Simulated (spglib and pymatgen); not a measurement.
A powder of Cs2NaLuCl6 is cubic.

Simulated powder pattern, Fe Kα, λ = 1.93735 Å (kinematic, ideal powder, no thermal factors, no anomalous dispersion; the 18 strongest lines at most, above 1 %, up to 2θ = 90°):

| 2θ (°) | I/Imax (%) |
|---|---|
| 17.84 | 38 |
| 29.34 | 100 |
| 34.55 | 19 |
| 36.14 | 21 |
| 41.97 | 61 |
| 45.94 | 7.0 |
| 52.03 | 45 |
| 55.45 | 9.5 |
| 60.86 | 40 |
| 63.97 | 9.2 |
| 68.98 | 21 |
| 71.91 | 2.7 |
| 72.87 | 6.5 |
| 76.68 | 14 |
| 79.50 | 5.5 |
| 84.14 | 26 |
| 86.90 | 4.9 |

**Question.** Index the lines and give the lattice centring and cell parameters.

**Answer.** With 1/d² = (h² + k² + l²)/a², the values of sin²θ stand in the ratios 3 : 8 : 11 : 12 : 16 : 19 : 24 : 27 : 32 : 35 : 40 : 43 : 44 : 48 : 51 : 56 : 59. Centring F, a = 10.8188 Å, b = 10.8188 Å, c = 10.8188 Å, α = 90.00°, β = 90.00°, γ = 90.00°. Lines: 17.84° (111), 29.34° (220), 34.55° (311), 36.14° (222), 41.97° (400), 45.94° (331), 52.03° (422), 55.45° (511)+(333), 60.86° (440), 63.97° (531), 68.98° (620), 71.91° (533), 72.87° (622), 76.68° (444), 79.50° (551)+(711), 84.14° (642), 86.90° (553)+(731). The structure behind the pattern has space group Fm-3m (No. 225); the lines alone need not fix it.

The structure is the DFT-relaxed one (GGA, GGA+U or r2SCAN) of Materials Project entry mp-1111824. (spglib and pymatgen; tolerance 0.01 Å.)
